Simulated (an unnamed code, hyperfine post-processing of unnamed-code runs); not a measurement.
# From spin density to shift: 23Na in Na2CrF4

A spin-polarised calculation (DFT, PBEsol+U, plane-wave PAW, default files (PAW set soft_2), collinear spin, scalar-relativistic; the unnamed code) with all Cr moments parallel (S = 2 each) puts a spin density ρ↑ − ρ↓ of 0.02055 e/Å³, counted along the moments, at one Na nucleus (6 Cr through links of 86 to 93° (3), 98 to 106° (5), 123° (1) and 136° (1)). Take g = 2, spin-only moments and Θ = 0 K (a pure Curie law); γ/2π of 23Na is 11.2688 MHz/T.

**Task.** Find the contact field, the hyperfine constant and the contact shift at 320 K and 380 K, supposing that the crystal is a paramagnet with these local moments at both.

1. A spin density ρ_s carries a moment density μB ρ_s, and the contact field is B_c = (2μ₀/3) μB ρ_s. For 1 e/Å³ that is 7.769 T, so B_c = 0.1597 T.

2. With H = A S·I summed over the ions, A = γB_c/(2πS) = 11.2688 × 0.1597 / 2 = 0.900 MHz.

3. In a field B0 the paramagnet reaches only a fraction of saturation, M/M_sat = g μB (S + 1) B0 / [3 k_B (T − Θ)]. At 320 K this is 4.1982e-03 per tesla, or 2.96 % at 7.05 T.

4. The shift is that fraction of B_c over B0, so B0 drops out: δ = 0.1597 × 4.1982e-03 × 10⁶ = 670 ppm at 320 K.

5. At 380 K it scales by (320 − Θ)/(380 − Θ) = 0.842, to 565 ppm.

6. The sign says that the spin at the nucleus is parallel to the Cr moments, as where half-filled orbitals delocalise onto the site. Over this level and the 2 others of the session's ladder with the same moment and an open gap (any hybrids aside), the field runs from 0.147 to 0.177 T. Orbital and pseudocontact parts are not included.

Wall times in the study that this comes from, which may hold more runs than are used here (unnamed code, Na2CrF4, 14 atoms), all on 4 threads of Arm Neoverse V2, shared host:

| run | level | k-mesh | cutoff | runs | wall time |
| --- | --- | --- | --- | --- | --- |
| relaxation of atoms and fields at the nuclei | PBEsol+U, spin-polarised | 5×2×3 | 420 eV | 1 | 15 s |
| SCF and fields at the nuclei | PBEsol+U, spin-polarised | 6×2×4 | 420 eV | 2 | 23 to 25 s each |
| SCF and fields at the nuclei | r2SCAN+U, spin-polarised | 6×2×4 | 500 eV | 1 | 40 s |
| SCF and fields at the nuclei | LDA+U, spin-polarised | 6×2×4 | 420 eV | 1 | 16 s |
| SCF and fields at the nuclei (altered settings) | PBEsol+U, spin-polarised | 6×2×4 | 420 eV | 1 | 60 s |

[Hosts, paths, dates, database ids (printed as entryN), source tags and the programs' standing remarks are cut or masked in the printed files.]
